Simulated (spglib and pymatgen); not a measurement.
Space group I4/mmm (No. 139); a = b = 4.1065 Å, c = 10.1823 Å, α = β = γ = 90.00°

```
atom  site  symmetry       x       y       z
----  ----  --------  ------  ------  ------
Pr      2a     4/mmm  0.0000  0.0000  0.0000
Si      4e       4mm  0.0000  0.0000  0.3734
Rh      4d      -4m2  0.0000  0.5000  0.2500
```

In the conventional cell, repeated periodically, the Pr atom at (0.0000, 0.0000, 0.0000) of the first cell is replaced by Sc; no atom relaxes.

Problem. Give the symmetry of the changed crystal and its independent sites.

Solution. Tetragonal, point group 4/mmm (order 16, from 16), Pearson symbol tP10. Sites in one of the equivalent settings:

Space group P4/mmm (No. 123); a = b = 4.106 Å, c = 10.182 Å, α = β = γ = 90.00°

```
atom  site  symmetry       x       y       z
----  ----  --------  ------  ------  ------
Sc      1a     4/mmm  0.0000  0.0000  0.0000
Si      2h       4mm  0.5000  0.5000  0.1266
Si      2g       4mm  0.0000  0.0000  0.3734
Rh      4i      2mm.  0.0000  0.5000  0.2500
Pr      1d     4/mmm  0.5000  0.5000  0.5000
```

Structure: Materials Project mp-4815, relaxed with DFT. (spglib and pymatgen; tolerance 0.01 Å.)
